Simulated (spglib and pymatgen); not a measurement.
# AgAuO2: a form to analyse

Space group P2₁/c (No. 14); a = 5.612 Å, b = 3.879 Å, c = 5.479 Å, α = γ = 90.00°, β = 104.01°

```tsv
atom	site	symmetry	x	y	z
Ag	2d	-1	0.5000	0.0000	0.5000
Au	2a	-1	0.0000	0.0000	0.0000
O	4e	1	0.2002	0.2943	0.2774
```

Problem. List the strongest reflections for Cu Kα radiation (λ = 1.54184 Å).

Solution. Simulated powder pattern, Cu Kα, λ = 1.54184 Å (kinematic, ideal powder, no thermal factors, no anomalous dispersion; the 30 strongest lines at most, above 1 %, up to 2θ = 90°):

```
2θ (°)  I/Imax (%)       hkl
------  ----------  --------
16.28           22     (100)
28.49          9.8     (011)
30.83          100  (-1 1 1)
32.90           37     (200)
33.72           34     (002)
35.02           80     (111)
40.68          3.4  (-2 1 1)
41.33           27  (-2 0 2)
46.84           14     (020)
53.71           13     (202)
54.71           21  (-3 1 1)
55.80           20  (-1 1 3)
58.43           19     (220)
58.95           19     (022)
62.72           13     (311)
63.72           13     (113)
64.22           12  (-2 2 2)
68.86           10  (-3 1 3)
69.00          5.4     (400)
69.56          5.1  (-4 0 2)
70.91          5.4     (004)
70.99          4.6  (-2 0 4)
73.99          7.5     (222)
76.90          8.5  (-1 3 1)
79.23          6.4     (131)
87.57          5.5     (420)
88.09          5.6  (-4 2 2)
89.36          5.0     (024)
89.44          5.7  (-2 2 4)
89.85          5.7     (313)
```

The structure is the DFT-relaxed one (GGA, GGA+U or r2SCAN) of Materials Project entry mp-996983. Analysis: spglib and pymatgen, 0.01 Å.
